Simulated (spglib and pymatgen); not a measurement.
CuH$_{2}$SO$_{5}$: triclinic, a = 5.0567 Å, b = 5.2451 Å, c = 7.8166 Å, α = 108.98°, β = 108.00°, γ = 90.42°.

### Question
Give the spacings of the planes (3 -2 1) and (1 -2 3) and the angle between them.

### Answer
d(3 -2 1) = 1.363 Å, d(1 -2 3) = 1.790 Å, angle between normals 35.0°; both lie in the zone [-1 -2 -1].

### Question
Compute d for (0 -1 2) and (102) and their interplanar angle.

### Answer
d(0 -1 2) = 3.465 Å, d(102) = 2.458 Å, angle between normals 49.2°; both lie in the zone [-2 2 1].

### Question
Compute d for (-1 3 3) and (1 -2 2) and their interplanar angle.

### Answer
d(-1 3 3) = 1.204 Å, d(1 -2 2) = 2.086 Å, angle between normals 109.5°; both lie in the zone [12 5 -1].

Structure: Materials Project mp-24522, relaxed with DFT. By spglib and pymatgen, symprec 0.01 Å.
